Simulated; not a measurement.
The gradient vanishes at this geometry of [Al(Me)2(OH2)]+ (point group Cs).

```xyz
12

Al    -0.3299    -0.7178    -0.6838
C      1.6132     0.0250    -0.4837
H      2.2295    -0.8114    -0.1631
H      1.6660     0.8811     0.1828
H      1.7385     0.2802    -1.5422
C     -0.5239    -0.7851     1.3924
H     -1.5996    -0.9944     1.3951
H     -0.2609     0.1565     1.8661
H      0.0799    -1.6223     1.7334
O     -1.3354     0.8943    -1.1339
H     -1.9790     0.9293    -1.8577
H     -1.2985     1.7645    -0.7054
```
Charge +1, spin multiplicity 3.

Q: A frequency calculation with r2SCAN/def2-TZVP, unrestricted follows. What does it show?

A: Minimum. Modes (cm⁻¹): 59, 119, 120, 126, 154, 197, 278, 292, 406, 453, 536, 611, 612, 631, 677, 945, 1132, 1367, 1369, 1416, 1429, 1636, 3021, 3021, 3163, 3165, 3209, 3211, 3688, 3788. At this level the state lies 68.8 kcal/mol above the end found at multiplicity 1. At this point <S²> = 2.01.
